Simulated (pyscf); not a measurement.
H₃C–CH₂–O–Ge(OH)(OH)–OH → HO–Ge(OH)(OH)–OH + ethylene (H₂C=CH₂) (elimination; singlet surface; C–O, C–H broken, H–O formed). Single points on ωB97X-D3(BJ)/def2-SVP structures (PySCF, gas phase). Energies in kJ/mol from the reactant's lowest minimum found.

```
level                   barrier  reaction energy
----------------------  -------  ---------------
PBE/def2-TZVP             241.3            +65.7
r²SCAN/def2-TZVP          261.1            +74.0
B3LYP-D3(BJ)/def2-TZVP    266.9            +66.5
PBE0-D3(BJ)/def2-TZVP     276.5            +83.7
ωB97M-D3(BJ)/def2-TZVP      [?]            +67.9
HF/def2-TZVP                [?]              [?]
```

Q: Some entries are withheld; supply them.

A: 
- ωB97M-D3(BJ)/def2-TZVP, barrier: 278.2
- HF/def2-TZVP, barrier: 347.6
- HF/def2-TZVP, reaction energy: +47.5

The functionals in the table span 36.9 kJ/mol in this barrier, from PBE to ωB97M-D3(BJ)/def2-TZVP. On the product side the descent ends in a complex, 21.6 kJ/mol under the separated species and 230.8 kJ/mol under the saddle at ωB97X-D3(BJ)/def2-TZVP. At ωB97X-D3(BJ)/def2-TZVP the barrier from the zero used here is 291.8 kJ/mol. One saddle was located; it need not be the lowest between these sides. Elements up to Kr have no core potential and no relativistic terms here.
